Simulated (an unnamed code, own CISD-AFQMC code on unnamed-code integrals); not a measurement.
H2BS, SMILES `[BH-]S` (excited triplet; H–B–S–H torsion 93°) (charge -1, multiplicity 3). This triplet is an excited state, 0.65 eV above the relaxed singlet at the level composite: frozen-core CCSD(T) with HF/aug-cc-pVQZ and the correlation energy extrapolated as X^-3 from aug-cc-pVTZ and aug-cc-pVQZ, plus phaseless AFQMC minus CCSD(T) in aug-cc-pVDZ // PBE0-D3(BJ)/def2-TZVPD (unnamed code).

Cartesian coordinates (Å):
```xyz
4

B     -0.8356     0.2440     0.3175
S      0.8528     0.5729    -0.3185
H     -1.6724    -0.4294    -0.2382
H      1.6552    -0.3875     0.2392
```
Charge -1, spin multiplicity 3.

Frozen-core correlation energies in aug-cc-pVDZ at a geometry from PBE0-D3(BJ)/def2-TZVPD, on an HF energy of -423.31941 Ha (<S^2> = 2.02). Wave-function levels are from the unnamed code, the walk from an own CISD-AFQMC code on the unnamed code integrals (time step 0.005/Ha, trial state from CCSD amplitudes, largest double 0.02).

```
level    correlation energy (mHa)
-------  ------------------------
MP2                        -224.2
CCSD                       -255.2
CCSD(T)                    -264.4
```

Task: What correlation energy does phaseless AFQMC give, and where does it lie among these levels?

Result: -265.7 ± 0.2 mHa (one standard error). AFQMC minus each level: MP2 -41.5 mHa, CCSD -10.5 mHa, CCSD(T) -1.3 mHa.
